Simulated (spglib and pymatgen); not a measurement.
Space group P6₃/mmc (No. 194); a = 7.293 Å, b = 7.293 Å, c = 6.182 Å, α = 90.00°, β = 90.00°, γ = 120.00°

```json
[
 {"atom": "Cs", "site": "2d", "symmetry": "-6m2", "x": "0.6667", "y": "0.3333", "z": "0.2500"},
 {"atom": "Mg", "site": "2a", "symmetry": "-3m.", "x": "0.0000", "y": "0.0000", "z": "0.0000"},
 {"atom": "Cl", "site": "6h", "symmetry": "mm2", "x": "0.1559", "y": "0.3119", "z": "0.2500"}
]
```

Task: List the spots of the zero-order Laue zone for the beam along [210].

Result: one of each Friedel pair, out to 0.97 1/Å (kinematic intensities, thin crystal, no double diffraction; above 0.5 % of the strongest):

```tsv
hkl	g (1/Å)	d (Å)	I (%)
1 -2 0	0.274	3.646	25
002	0.324	3.091	100
1 -2 2	0.424	2.358	1.3
1 -2 -2	0.424	2.358	1.3
2 -4 0	0.548	1.823	64
2 -4 2	0.637	1.570	28
2 -4 -2	0.637	1.570	28
004	0.647	1.545	45
1 -2 4	0.703	1.423	4.3
1 -2 -4	0.703	1.423	4.3
3 -6 0	0.823	1.215	4.1
2 -4 4	0.848	1.179	21
2 -4 -4	0.848	1.179	21
3 -6 2	0.884	1.131	0.8
3 -6 -2	0.884	1.131	0.8
006	0.971	1.030	9.3
```

Coordinates from mp-23004 of the Materials Project (computed, not measured). By spglib and pymatgen, symprec 0.01 Å.
